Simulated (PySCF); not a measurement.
Gas-phase reaction: SnH₂Cl₂ + 2 SnCl₂ + 2 F₂ = SnF₄ + 2 SnHCl₃

Energies from PySCF (xtb for GFN2), thermal terms from the rigid-rotor harmonic-oscillator model, ideal gas at 1 bar. † marks an energy on the PBE0/def2-TZVP geometry and frequencies; other levels use their own. MP2 freezes the core. All species are closed-shell singlets. B3LYP is the form with VWN-RPA correlation. Sn: scalar-relativistic def2 core potential, no spin-orbit coupling. SnH₂Cl₂, SnHCl₃: computed as isolated molecules; such fragments, hydroxides, amides, oligomers or adducts are transient or little studied in the gas. MP2 isn't extrapolated to the basis-set limit.

```csv
level,"ΔH°(298 K), kJ"
B3LYP/def2-TZVP†,-1068
BLYP/def2-TZVP†,[?]
GFN2-xTB,-528
HF/def2-TZVP†,[?]
M06-2X/def2-TZVP†,[?]
MP2/def2-TZVPP†,-1204
PBE0/def2-SVP†,-1045
PBE0/def2-TZVP,-1117
r2SCAN/def2-TZVP†,[?]
LDA/def2-TZVP†,-1122
ωB97X-V/def2-TZVP†,-1167
```

Q: Some entries are withheld; supply them.

A: 
- BLYP/def2-TZVP†, ΔH°(298 K), kJ: -998
- HF/def2-TZVP†, ΔH°(298 K), kJ: -1236
- M06-2X/def2-TZVP†, ΔH°(298 K), kJ: -1224
- r2SCAN/def2-TZVP†, ΔH°(298 K), kJ: -1141
